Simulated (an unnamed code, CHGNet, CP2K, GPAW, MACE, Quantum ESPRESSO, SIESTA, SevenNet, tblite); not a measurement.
# GPAW on Ge(100) slab, H on the bottom face, dimerised (64 atoms): settings against a plane-wave reference, part 2 of 2

How do the settings of GPAW change the result for Ge(100) slab, H on the bottom face, dimerised (64 atoms)? A plane-wave run serves as the yardstick.

Program: GPAW 26.7.0; the method stands at each step. Banners, paths, timers and routine set-up lines are dropped from the logs unmarked, and long logs keep their key lines alone; longer cuts are marked.

So far. Step 3 (PBE, plane waves 350 eV): Against the first run (25 %), the force difference from the reference is 17 %. Step 4 (PBE, LCAO sz(dzp), h 0.2 Å): Against the first run (25 %), the force difference from the reference is 98 %, with 208 basis functions against 704: the smaller basis costs accuracy.

## (5) PBE, LCAO dzp, h 0.2 Å, other mixer settings

Method: Kohn-Sham DFT, PBE, PAW, atomic orbitals (dzp).

run.py reads:

```python
import numpy as np
from ase.io import read
from gpaw import GPAW, FermiDirac, Mixer

atoms = read("structure.xyz")
atoms.calc = GPAW(
    mode="lcao",
    basis="dzp",
    h=0.2,
    xc="PBE",
    kpts={"size": (1, 1, 1), "gamma": True},
    occupations=FermiDirac(0.05),
    mixer=Mixer(0.03, 7, 100),
    maxiter=200,
    symmetry={"point_group": False},
    txt="gpaw.txt",
)
energy = atoms.get_potential_energy(force_consistent=True)
forces = atoms.get_forces()
print(f"energy {energy:.6f} eV")
print("forces (eV/A)")
for i, (a, f) in enumerate(zip(atoms, forces)):
    print(f"{i:4d} {a.symbol:2s} {f[0]:10.5f} {f[1]:10.5f} {f[2]:10.5f}")
print(f"Fermi level {atoms.calc.get_fermi_level():.4f} eV")
for k in range(len(atoms.calc.get_ibz_k_points())):
    for s in range(atoms.calc.get_number_of_spins()):
        e = atoms.calc.get_eigenvalues(kpt=k, spin=s)
        n = np.searchsorted(e, atoms.calc.get_fermi_level())
        print(f"k {k} spin {s} levels about the Fermi level:", np.round(e[max(n - 6, 0):n], 4).tolist(), "|", np.round(e[n:n + 6], 4).tolist())
```

structure.xyz reads:

```xyz
64
Lattice="16.00324 0.00000 0.00000 0.00000 8.00162 0.00000 0.00000 0.00000 17.95585" Properties=species:S:1:pos:R:3 pbc="T T T"
[... 64 atom lines left out: the same atoms as in the first run ...]
```

Run with:

```sh
$ OMP_NUM_THREADS=1 python run.py > output.txt
```

The log of the run:

```text
energy -237.369526 eV
forces (eV/A)
   0 Ge    0.17182   -0.68481    0.70700
   1 Ge   -0.29948    0.24845    0.22917
   2 Ge    0.22445   -0.22938   -0.12623
   3 Ge    0.08649   -0.71129    0.34194
   4 Ge   -1.84183   -0.32732   -0.17861
   5 Ge    0.06572   -0.96582    0.60479
   6 Ge   -0.06373    0.32361    0.15167
   7 Ge    0.29203   -0.31442    0.03826
   8 Ge   -0.10814    0.11158    0.06661
   9 Ge   -0.57125   -0.23950   -0.38816
  10 Ge    3.38363    2.02057   -1.14784
  11 Ge   -2.86584   -1.09469    0.83907
  12 Ge   -0.28860   -0.86767    1.61454
  13 Ge    0.31682    0.12020   -0.45903
  14 Ge    0.13231    0.46233   -0.68612
  15 Ge    0.24562   -0.10231    0.20682
  16 Ge    1.55723   -0.55810   -0.00335
  17 Ge    0.25894    0.64041    0.71080
  18 Ge    0.25750   -0.30952    0.24013
  19 Ge   -0.18628   -0.60697    0.15556
  20 Ge   -0.46250    0.25141   -0.05833
  21 Ge    0.37922   -0.26319   -0.82337
  22 Ge   -1.47316    0.89392    0.21293
  23 Ge    0.22306    0.74694    0.62359
[...]
56 H     0.01954   -0.19231   -0.58561
  57 H    -0.01147   -0.28237   -0.28509
  58 H     0.04835    0.02846   -0.37560
  59 H    -0.07848   -0.34572   -0.55062
  60 H    -0.04362   -0.72354   -0.86606
  61 H    -0.01194   -0.41463   -0.14983
  62 H    -0.02977    0.29065   -0.56965
  63 H     0.03681   -0.91855   -0.95564
Fermi level 0.3432 eV
k 0 spin 0 levels about the Fermi level: [-0.0262, 0.0211, 0.1761, 0.2816, 0.2985, 0.3327] | [1.1697, 1.232, 1.2592, 1.3057, 1.7347, 1.8551]
```

gpaw.txt:

```text
Input parameters:
  mode=LCAO(),
  basis={'default': 'dzp'},
  h=0.2,
  kpts=MonkhorstPack(size=(1, 1, 1), gamma=True),
  maxiter=200,
  mixer=Pulay(name='pulay', nmaxold=7, beta=0.03, weight=100, sigma=0.015, g_ss=None),
  occupations=Occupations(name='fermi-dirac', width=0.05, fixmagmom=False),
  symmetry=Symmetry(point_group=False),
  xc=XC(name='PBE')
Unit cell  # Å
[... lines left out ...]
  Fermi-Dirac:
[... lines left out ...]
convergence criteria:
- Maximum [total energy] change in last 3 cyles: 0.0005 eV / valence electron
[... lines left out ...]
Converged in 25 steps
[... lines left out ...]
  Free energy:    -237.369526
  Extrapolated:   -237.269963
dipole moment: (-199.852238, 99.973572, -0.403850)  # |e|*Ang
Fermi level: 0.343
Eigenvalues  # (at kpt = [0.000, 0.000, 0.000])
| band index |      eig [eV] | occ [0-2] |
|------------|---------------|-----------|
|          0 |       -11.947 |     2.000 |
|        ... |               |           |
|         97 |        -0.182 |     2.000 |
|         98 |        -0.120 |     2.000 |
[...]
|        112 |         1.984 |     0.000 |
|        ... |               |           |
|        128 |         3.340 |     0.000 |
Gap: 0.837 eV
Transition (v -> c):
  (s=0, k=0, n=104, [0.00, 0.00, 0.00]) -> (s=0, k=0, n=105, [0.00, 0.00, 0.00])
No difference between direct/indirect transitions
```

Hardware: 1 thread of Arm Neoverse V2, shared host.

Compared with the plane-wave run:

```yaml
r_m_s_force_component: 0.6971 eV/Å
r_m_s_difference_of_force_components: 155.3 meV/Å
longest_difference_of_force_vectors: 515.2 meV/Å
force_difference_over_r_m_s_force: 25.39 %
slope_of_forces_against_the_reference_s: 1.117
correlation_of_force_components: 0.9802
energy_less_the_same_level_run_s: 0 meV/atom
r_m_s_force_difference_from_the_same_level_run: 1.283 meV/Å
```

This run lies far from the reference in forces at the same functional. Basis and potentials both differ; the latter hold 208 valence electrons against the reference's 688.

Against the first run (25 %), the force difference from the reference is 25 % (25 SCF steps against 16): another solver or mixer reaches the same state.

## (6) Side by side

Differences are against the plane-wave reference, forces as r.m.s. over components; share is that over the reference's r.m.s. force, slope the least-squares factor from reference forces to these. Total energies of different programs have different zeros and aren't compared.

| run | Δ force, r.m.s. (meV/Å) | share (%) | slope | cores |
| --- | --- | --- | --- | --- |
| reference | - | - | - | 4 |
| GPAW PBE, LCAO dzp, h 0.2 Å | 156 | 25.4 | 1.117 | 1 |
| GPAW PBE, plane waves 350 eV | 105 | 17.1 | 1.058 | 4 |
| GPAW PBE, LCAO sz(dzp), h 0.2 Å (coarse) | 601 | 98.2 | 1.362 | 1 |
| GPAW PBE, LCAO dzp, h 0.2 Å, other mixer settings | 155 | 25.4 | 1.117 | 1 |

Rows marked coarse were listed beforehand as settings not expected to be converged; some can still land near the reference.

Symmetry, cutoffs, thresholds, outputs and thread counts weren't matched or tuned between programs.

Within one program, basis, potentials and functional, energies share a zero. Each run against its twin at the usual cutoff or grid and solver:

| run | twin | Δ energy (meV/atom) | Δ force, r.m.s. (meV/Å) |
| --- | --- | --- | --- |
| GPAW PBE, LCAO dzp, h 0.2 Å, other mixer settings | LCAO dzp, h 0.2 Å | 0 | 1.28 |

## (7) Outcome

| Property | Result |
| --- | --- |
| nearest in forces | GPAW PBE, plane waves 350 eV, 17 % |

PBE on plane waves or a grid with other potentials, cutoffs or grids, coarse settings apart, differs from the reference by 17 % (GPAW PBE, plane waves 350 eV) of the r.m.s. force; potentials, valence shells or grid differ, and the table alone doesn't part them. The PBE runs in local orbitals, coarse settings apart, differ by 25 % in each run; basis, grid and potentials can all enter. Runs with settings chosen to be coarse differ by 98 % (GPAW PBE, LCAO sz(dzp), h 0.2 Å), their programs' other errors included. GPAW PBE, LCAO dzp, h 0.2 Å, other mixer settings stiffens the forces by a factor of 1.12 while following their directions (correlation 0.980). The potentials hold different valence shells: 688 electrons in the reference, 208 in GPAW; this bears on differences. GPAW's setups keep the filled d shell of Ge in the core. The runs have no spin polarisation, so any moments at edges, vacancies or dangling bonds can't form. The electronic-structure runs sample only Γ, in a cell whose shortest periodic width is 8 Å, which is coarse for a cell with partly filled levels.

[Also dropped from logs without a mark: logging warnings of Python, and SIESTA's first energy breakdown and zero terms.]

[Logs are printed without paths, hosts, clocks, repeated set-up lines and the standing remarks that a program may print on its own settings, such as how far it seeks lower states.]

[Hosts, paths, dates, database ids (printed as entryN), source tags and the programs' standing remarks are cut or masked in the printed files.]

[This study's Quantum ESPRESSO runs used version 7.5.]
